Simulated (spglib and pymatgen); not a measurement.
# Al(MoS2)4 in R3m

```cif
data_Al3Mo12S24
_chemical_formula_sum 'Al3 Mo12 S24'
_space_group_name_H-M_alt 'R3m :H'
_space_group_IT_number 160
_space_group_name_Hall 'R 3 -2"'
_cell_length_a 6.97962
_cell_length_b 6.97962
_cell_length_c 16.83252
_cell_angle_alpha 90.000
_cell_angle_beta 90.000
_cell_angle_gamma 120.000
loop_
_atom_site_label
_atom_site_type_symbol
_atom_site_symmetry_multiplicity
_atom_site_Wyckoff_symbol
_atom_site_fract_x
_atom_site_fract_y
_atom_site_fract_z
_atom_site_occupancy
Al1 Al 3 a 0.00000 0.00000 0.99757 1
Mo1 Mo 9 b 0.05741 0.52871 0.12940 1
Mo2 Mo 3 a 0.00000 0.00000 0.59514 1
S1 S 3 a 0.00000 0.00000 0.36483 1
S2 S 9 b 0.15363 0.30727 0.20615 1
S3 S 9 b 0.36008 0.18004 0.04004 1
S4 S 3 a 0.00000 0.00000 0.86162 1
```

**Question.** What layers does a cut along (012) meet, and what is the surface unit cell?

**Answer.** Surface mesh 6.908 Å × 6.980 Å, angle 90.0°, area 48.21 Å². The stacking repeats (up to a lateral shift) every 4.910 Å. Layers (atoms within 0.1 Å grouped), per mesh:

```json
[
 {"layer": "1", "height (Å)": "0.02", "atoms": "S4", "gap to next (Å)": "0.32"},
 {"layer": "2", "height (Å)": "0.33", "atoms": "Mo2", "gap to next (Å)": "1.02"},
 {"layer": "3", "height (Å)": "1.35", "atoms": "Al", "gap to next (Å)": "0.99"},
 {"layer": "4", "height (Å)": "2.34", "atoms": "Mo2", "gap to next (Å)": "0.31"},
 {"layer": "5", "height (Å)": "2.65", "atoms": "S4", "gap to next (Å)": "2.28"}
]
```

Structure: Materials Project mp-554868, relaxed with DFT. By spglib and pymatgen, symprec 0.01 Å.
